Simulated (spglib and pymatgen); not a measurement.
PrH3: a form to analyse

Space group I4/mmm (No. 139); a = 3.7059 Å, b = 3.7059 Å, c = 6.0095 Å, α = 90.00°, β = 90.00°, γ = 90.00°

```tsv
atom	site	symmetry	x	y	z
Pr	2a	4/mmm	0.0000	0.0000	0.0000
H	4d	-4m2	0.0000	0.5000	0.2500
H	2b	4/mmm	0.0000	0.0000	0.5000
```

### Question
Compute the powder pattern for Cu Kα radiation (λ = 1.54184 Å).

### Answer
Simulated powder pattern, Cu Kα, λ = 1.54184 Å (kinematic, ideal powder, no thermal factors, no anomalous dispersion; the 30 strongest lines at most, above 1 %, up to 2θ = 90°):

```tsv
2θ (°)	d (Å)	I/Imax (%)	hkl
28.29	3.154	100	(101)
29.73	3.005	22	(002)
34.22	2.620	31	(110)
45.95	1.975	29	(112)
49.17	1.853	12	(200)
51.89	1.762	19	(103)
57.70	1.598	27	(211)
58.52	1.577	13	(202)
61.75	1.502	2.9	(004)
72.08	1.310	3.6	(220)
72.52	1.303	6.8	(114)
74.27	1.277	13	(213)
79.16	1.210	5.4	(301)
79.87	1.201	5.3	(222)
82.27	1.172	5.0	(310)
82.69	1.167	5.1	(204)
84.80	1.143	4.6	(105)
89.84	1.092	8.6	(312)
```

The structure is the DFT-relaxed one (GGA, GGA+U or r2SCAN) of Materials Project entry mp-981547. (spglib and pymatgen; tolerance 0.01 Å.)
